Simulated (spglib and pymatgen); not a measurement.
# HfF4: one structure

An unreduced description of a crystal follows.

```
CELL_PARAMETERS angstrom
      0.17161    -9.42363     2.86581
     -0.75956     2.87626    -7.42841
      6.21365     1.39200     4.20522
ATOMIC_POSITIONS crystal
  F  0.17449 0.52655 0.14573
  F  0.46285 0.85575 0.73117
  F  0.69316 0.86449 0.87340
  F  0.03925 0.10181 0.07763
  F  0.83403 0.32015 0.97064
  F  0.17194 0.33913 0.78186
  F  0.40225 0.34787 0.92409
  F  0.69061 0.67707 0.50953
  F  0.43255 0.60181 0.32763
  F  0.74975 0.67707 0.00953
  F  0.82585 0.10181 0.57763
  F  0.93048 0.33913 0.28186
  F  0.93255 0.60181 0.82763
  F  0.70891 0.34787 0.42409
  F  0.60379 0.33619 0.10632
  F  0.49569 0.33619 0.60632
  F  0.61569 0.88347 0.18462
  F  0.26131 0.86743 0.54894
  F  0.24941 0.32015 0.47064
  F  0.36941 0.86743 0.04894
  F  0.15619 0.85575 0.23117
  F  0.93462 0.86449 0.37340
  F  0.03107 0.88347 0.68462
  F  0.11535 0.52655 0.64573
  Hf 0.21842 0.10181 0.57763
  Hf 0.65569 0.69071 0.25006
  Hf 0.64668 0.10181 0.07763
  Hf 0.20941 0.51291 0.40520
  Hf 0.79831 0.69071 0.75006
  Hf 0.06679 0.51291 0.90520
```

Question: Find the space group, the conventional cell and the occupied Wyckoff positions.

Answer: Monoclinic, point group 2/m, Pearson symbol mS60; the primitive cell holds 30 atoms. Sites, in one of the equivalent choices of origin:

Space group C2/c (No. 15); a = 11.678 Å, b = 9.851 Å, c = 7.631 Å, α = γ = 90.00°, β = 126.14°

```tsv
atom	site	symmetry	x	y	z
Hf	4e	2	0.0000	0.2141	0.7500
Hf	8f	1	0.2056	0.4287	0.3335
F	8f	1	0.2876	0.0296	0.3934
F	8f	1	0.1092	0.2923	0.0753
F	4e	2	0.0000	0.3933	0.2500
F	8f	1	0.3813	0.1207	0.2169
F	8f	1	0.1230	0.1533	0.6496
F	4d	-1	0.2500	0.2500	0.5000
F	8f	1	0.3828	0.4460	0.0443
```

Coordinates from mp-31033 of the Materials Project (computed, not measured). Analysis: spglib and pymatgen, 0.01 Å.
